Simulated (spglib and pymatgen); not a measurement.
Total pair distribution g(r) of the ideal crystal, all pairs weighted alike, broadened by a Gaussian of σ = 0.08 Å:

```
r (Å) | g(r)
      2.3 |  0.00
      2.4 |  0.02
      2.5 | ## 0.39
      2.6 | ########## 2.01
      2.7 | ########### 2.19
      2.8 | ## 0.50
      2.9 |  0.02
      3.0 |  0.08
      3.1 | ####### 1.52
      3.2 | ############################## 6.10
      3.3 | ######################### 5.14
      3.4 | #### 0.91
      3.5 |  0.08
      3.6 | ### 0.55
      3.7 | ###### 1.31
      3.8 | ### 0.66
      3.9 |  0.07
      4.0 |  0.00
      4.1 |  0.00
      4.2 |  0.00
      4.3 |  0.01
      4.4 | ## 0.32
      4.5 | ############ 2.37
      4.6 | #################### 4.09
      4.7 | ######## 1.65
      4.8 | # 0.15
      4.9 |  0.00
      5.0 |  0.00
      5.1 |  0.02
      5.2 | # 0.22
      5.3 | ### 0.62
      5.4 | ## 0.41
      5.5 | ### 0.63
      5.6 | ########## 2.10
      5.7 | ######## 1.67
      5.8 | ####### 1.39
      5.9 | ############### 3.07
      6.0 | ########## 1.94
```

Question: Which structure gives this pair distribution?
(A) DyCuPb, P6₃/mmc (No. 194), a = b = 4.6075 Å, c = 7.4189 Å, α = β = 90.00°, γ = 120.00°
(B) Dy5NiPb3, P6₃/mcm (No. 193), a = b = 9.0892 Å, c = 6.7023 Å, α = β = 90.00°, γ = 120.00°
(C) La5CuPb3, P6₃/mcm (No. 193), a = b = 9.7547 Å, c = 7.1341 Å, α = β = 90.00°, γ = 120.00°
(D) Dy5CuPb3, P6₃/mcm (No. 193), a = b = 9.1229 Å, c = 6.6816 Å, α = β = 90.00°, γ = 120.00°

Answer: A, DyCuPb, P6₃/mmc (No. 194), a = b = 4.6075 Å, c = 7.4189 Å, α = β = 90.00°, γ = 120.00°

Other candidates: Dy5NiPb3, DFT-relaxed, Materials Project mp-640372; Dy5CuPb3, DFT-relaxed, Materials Project mp-1213290; La5CuPb3, DFT-relaxed, Materials Project mp-1188578.

The structure is the DFT-relaxed one (GGA, GGA+U or r2SCAN) of Materials Project entry mp-1077175. By spglib and pymatgen, symprec 0.01 Å.
